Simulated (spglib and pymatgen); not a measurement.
The cell below is in an arbitrary setting: basis, origin, orientation and order of atoms are not standard.

```xyz
21
Lattice="2.1114 6.8846 0.0000 -1.7502 -6.9436 7.9707 5.2311 -0.0590 7.9707" Properties=species:S:1:pos:R:3 pbc="T T T"
Fe    -0.3506    -6.0539     8.7547
Fe     3.3207    -2.6411    12.7401
O      0.5872     0.1649     7.0912
O      3.9535    -0.8559    13.6750
O      5.1864     2.0570     9.2959
O      4.3283    -2.1698    11.1069
O      0.8230    -5.3881    10.4182
O     -0.1744    -2.2295     7.5408
O      4.0632     3.8312     6.4026
O      3.4938     5.3380     4.1086
O      3.2052    -0.3956     8.2135
O      0.6222    -0.4701     2.0011
O      2.6878    -4.4262    11.8051
O     -0.3334    -3.6176     5.4301
O      2.5382     2.1905     7.5376
O      1.5846    -2.9937     9.9687
P      2.6480     5.1431     2.8197
P      0.5124    -3.4227     6.7190
P      6.3165     6.1487     7.1359
P      2.0750    -4.4872    10.3736
Sr     1.5802     0.8602     4.7694
```

Q: Find the space group, the conventional cell and the occupied Wyckoff positions.

A: Triclinic, point group -1, Pearson symbol aP21; the primitive cell holds 21 atoms. Sites, in one of the equivalent choices of origin:

Space group P-1 (No. 2); a = 4.8699 Å, b = 7.2011 Å, c = 7.9791 Å, α = 89.64°, β = 87.41°, γ = 72.95°

```csv
atom,site,symmetry,x,y,z
Sr,1d,-1,0.5000,0.0000,0.0000
Fe,1c,-1,0.0000,0.5000,0.0000
Fe,1f,-1,0.5000,0.0000,0.5000
P,2i,1,0.1164,0.7707,0.2969
P,2i,1,0.5314,0.3800,0.2446
O,2i,1,0.0084,0.7603,0.1173
O,2i,1,0.6828,0.0985,0.7087
O,2i,1,0.5859,0.1962,0.3473
O,2i,1,0.8068,0.4333,0.2049
O,2i,1,0.3826,0.3503,0.0829
O,2i,1,0.1209,0.1787,0.5679
O,2i,1,0.3072,0.5542,0.3477
```

Structure: Materials Project mp-556067, relaxed with DFT. Worked out with spglib and pymatgen to 0.01 Å.
